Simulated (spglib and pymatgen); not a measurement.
Space group Pnma (No. 62); a = 14.2601 Å, b = 4.1278 Å, c = 11.5364 Å, α = β = γ = 90.00°

```json
[
 {"atom": "Ca", "site": "4c", "symmetry": ".m.", "x": "0.4106", "y": "0.2500", "z": "0.3831"},
 {"atom": "Yb", "site": "4c", "symmetry": ".m.", "x": "0.1033", "y": "0.2500", "z": "0.5467"},
 {"atom": "Yb", "site": "4c", "symmetry": ".m.", "x": "0.1414", "y": "0.2500", "z": "0.2081"},
 {"atom": "S", "site": "4c", "symmetry": ".m.", "x": "0.2262", "y": "0.2500", "z": "0.7965"},
 {"atom": "S", "site": "4c", "symmetry": ".m.", "x": "0.2381", "y": "0.7500", "z": "0.4764"},
 {"atom": "S", "site": "4c", "symmetry": ".m.", "x": "0.0473", "y": "0.7500", "z": "0.1122"},
 {"atom": "S", "site": "4c", "symmetry": ".m.", "x": "0.4917", "y": "0.2500", "z": "0.1435"}
]
```

**Question.** Describe the stacking of atomic layers parallel to (010) and the surface mesh of an ideal cut.

**Answer.** Surface mesh 11.536 Å × 14.260 Å, angle 90.0°, area 164.51 Å². The stacking repeats (up to a lateral shift) every 4.128 Å. Layers (atoms within 0.1 Å grouped), per mesh:

```tsv
layer	height (Å)	atoms	gap to next (Å)
1	0.00	Ca2 S8 Yb4	2.06
2	2.06	Ca2 S8 Yb4	2.06
```

The structure is the DFT-relaxed one (GGA, GGA+U or r2SCAN) of Materials Project entry mp-1192928. (spglib and pymatgen; tolerance 0.01 Å.)
